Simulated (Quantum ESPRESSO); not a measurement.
# Worked example: self-consistent single point of Zn (P6_3/mmc, 2 atoms in the cell) in Quantum ESPRESSO

Method of the run: PBE, PSlibrary PAW (PBE) pseudopotentials (plane waves; Quantum ESPRESSO).

This input was run:

```fortran
&CONTROL
   calculation = 'scf'
   prefix = 'run'
   outdir = './work'
   pseudo_dir = './'
   tprnfor = .true.
   tstress = .true.
/
&SYSTEM
   ibrav = 4
   A = 2.6599999977
   C = 4.9500000000
   nat = 2
   ntyp = 1
   ecutwfc = 50
   ecutrho = 300
   occupations = 'smearing'
   smearing = 'fd'
   degauss = 0.0036749
/
&ELECTRONS
   conv_thr = 1e-10
/
ATOMIC_SPECIES
Zn    65.3800  Zn.pbe-dn-kjpaw_psl.1.0.0.UPF
ATOMIC_POSITIONS {angstrom}
Zn    0.0000000000    1.5357517147    1.2375000000
Zn    1.3299999988    0.7678758573    3.7125000000
K_POINTS {automatic}
14 14 7  0 0 0
```

Output, abridged:

```
     file Zn.pbe-dn-kjpaw_psl.1.0.0.UPF: wavefunction(s)  4S 3D renormalized
     G-vector sticks info
     --------------------
     sticks:   dense  smooth     PW     G-vecs:    dense   smooth      PW
     Sum         517     349    109                17955     9751    1727

     bravais-lattice index     =            4
     lattice parameter (alat)  =       5.0267  a.u.
     unit-cell volume          =     204.6896 (a.u.)^3
     number of atoms/cell      =            2
     number of atomic types    =            1
     number of electrons       =        24.00
     number of Kohn-Sham states=           16
     kinetic-energy cutoff     =      50.0000  Ry
     charge density cutoff     =     300.0000  Ry
     scf convergence threshold =      1.0E-10
     mixing beta               =       0.7000
     number of iterations used =            8  plain     mixing
     Exchange-correlation= SLA  PW   PBX  PBC
                           (   1   4   3   4   0   0   0)

     crystal axes: (cart. coord. in units of alat)
               a(1) = (   1.000000   0.000000   0.000000 )
               a(2) = (  -0.500000   0.866025   0.000000 )
               a(3) = (   0.000000   0.000000   1.860902 )

     reciprocal axes: (cart. coord. in units 2 pi/alat)
               b(1) = (  1.000000  0.577350 -0.000000 )
               b(2) = (  0.000000  1.154701  0.000000 )
               b(3) = (  0.000000 -0.000000  0.537374 )

     ./Zn.pbe-dn-kjpaw_psl.1.0.0.UPF
     Pseudo is Projector augmented-wave + core cor, Zval = 12.0
     Shape of augmentation charge: PSQ
     Using radial grid of 1201 points,  6 beta functions with:
     Q(r) pseudized with 0 coefficients

     atomic species   valence    mass     pseudopotential
     Zn               12.00    65.38000     Zn( 1.00)

     24 Sym. Ops., with inversion, found (12 have fractional translation)

   Cartesian axes

     site n.     atom                  positions (alat units)
         1        Zn     tau(   1) = (   0.0000000   0.5773503   0.4652256  )
         2        Zn     tau(   2) = (   0.5000000   0.2886751   1.3956767  )

     number of k points=    96  Fermi-Dirac smearing, width (Ry)=  0.0037
                       cart. coord. in units 2pi/alat
        k(    1) = (   0.0000000   0.0000000   0.0000000), wk =   0.0014577
        k(    2) = (   0.0000000   0.0000000   0.0767677), wk =   0.0029155
        k(    3) = (   0.0000000   0.0000000   0.1535354), wk =   0.0029155
   [... 93 lines left out ...]

     Dense  grid:    17955 G-vectors     FFT dimensions: (  27,  27,  54)

     Smooth grid:     9751 G-vectors     FFT dimensions: (  24,  24,  48)

     Initial potential from superposition of free atoms

     starting charge      23.9929, renormalised to      24.0000

     Self-consistent Calculation

     iteration #  1     ecut=    50.00 Ry     beta= 0.70
     Davidson diagonalization with overlap
     ethr =  1.00E-02,  avg # of iterations =  3.2

     Threshold (ethr) on eigenvalues was too large:
     Diagonalizing with lowered threshold

     Davidson diagonalization with overlap
     ethr =  2.29E-05,  avg # of iterations =  6.5

     total energy              =    -487.43858027 Ry
     estimated scf accuracy    <       0.00518611 Ry

     iteration #  2     ecut=    50.00 Ry     beta= 0.70
     Davidson diagonalization with overlap
     ethr =  2.16E-05,  avg # of iterations =  2.0

     total energy              =    -487.43898677 Ry
     estimated scf accuracy    <       0.00296412 Ry

     iteration #  3     ecut=    50.00 Ry     beta= 0.70
     Davidson diagonalization with overlap
     ethr =  1.24E-05,  avg # of iterations =  2.0

     total energy              =    -487.43978185 Ry
     estimated scf accuracy    <       0.00025068 Ry

   [... 5 blocks of this kind left out ...]

     iteration #  9     ecut=    50.00 Ry     beta= 0.70
     Davidson diagonalization with overlap
     ethr =  7.94E-12,  avg # of iterations =  1.7

     total energy              =    -487.43981779 Ry
     estimated scf accuracy    <          1.6E-10 Ry

     iteration # 10     ecut=    50.00 Ry     beta= 0.70
     Davidson diagonalization with overlap
     ethr =  6.85E-13,  avg # of iterations =  2.0

     End of self-consistent calculation

          k = 0.0000 0.0000 0.0000 (  1221 PWs)   bands (ev):

     0.6996   2.5652   3.2897   3.5253   3.5253   3.5764   3.5764   3.9119
     3.9119   4.1196   4.1196   7.4707   8.0889  24.6516  28.1984  28.5818

          k = 0.0000 0.0000 0.0768 (  1215 PWs)   bands (ev):

     0.8227   2.5496   3.2918   3.5240   3.5240   3.5711   3.5711   3.9264
     3.9264   4.1126   4.1126   6.0683   9.7634  22.7203  28.7045  28.7046

   [... 94 blocks of this kind left out ...]

     the Fermi energy is    11.1048 ev

!    total energy              =    -487.43981779 Ry
     estimated scf accuracy    <          4.8E-12 Ry
     smearing contrib. (-TS)   =      -0.00035503 Ry
     internal energy E=F+TS    =    -487.43946276 Ry

     The total energy is F=E-TS. E is the sum of the following terms:
     one-electron contribution =    -116.24134967 Ry
     hartree contribution      =      91.38601098 Ry
     xc contribution           =     -94.36893675 Ry
     ewald contribution        =    -177.34169695 Ry
     one-center paw contrib.   =    -190.87349038 Ry

     convergence has been achieved in  10 iterations

     Forces acting on atoms (cartesian axes, Ry/au):

     atom    1 type  1   force =     0.00000000    0.00000000    0.00000000
     atom    2 type  1   force =     0.00000000   -0.00000000    0.00000000

     Total force =     0.000000     Total SCF correction =     0.000000

          total   stress  (Ry/bohr**3)                   (kbar)     P=      -22.65
  -0.00012466  -0.00000000   0.00000000          -18.34       -0.00        0.00
  -0.00000000  -0.00012466   0.00000000           -0.00      -18.34        0.00
   0.00000000   0.00000000  -0.00021261            0.00        0.00      -31.28

   JOB DONE.
```

The run converged in 10 iterations.

The starting cell has typed, rounded lattice constants, without a prior relaxation at this level.

Cost on one core of a shared machine: roughly 30 s.
